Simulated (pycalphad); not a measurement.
Freezing of Li-Al alloys with rising Al

Computed with pycalphad from the COST 507 light-alloy database (1999), at 1 atm. The data set is of 1999 and partly superseded. Amounts are mole fractions of atoms.

Scheil-Gulliver runs (no diffusion in the solid, steps of 4 K) beside full equilibrium.

| alloy | liquidus (K) | Scheil, half solid (K) | Scheil, 80 % solid (K) | Scheil, invariant end (K) | liquid left at that end | equilibrium solidus (K) |
|---|---|---|---|---|---|---|
| Li-36.02Al (wt.%) | 668 | at the invariant end | at the invariant end | 448 | 0.65 | 448 |
| Li-47.67Al (wt.%) | 753 | 450 | at the invariant end | 448 | 0.50 | 448 |
| Li-56.84Al (wt.%) | ? | ? | at the invariant end | 448 | ? | 448 |
| Li-70.4Al (wt.%) | 943 | 873 | 614 | 448 | 0.15 | 608 |

### Question
Complete the blanks.

### Answer

- Li-56.84Al (wt.%), liquidus (K): 829
- Li-56.84Al (wt.%), Scheil, half solid (K): 619
- Li-56.84Al (wt.%), liquid left at that end: 0.36
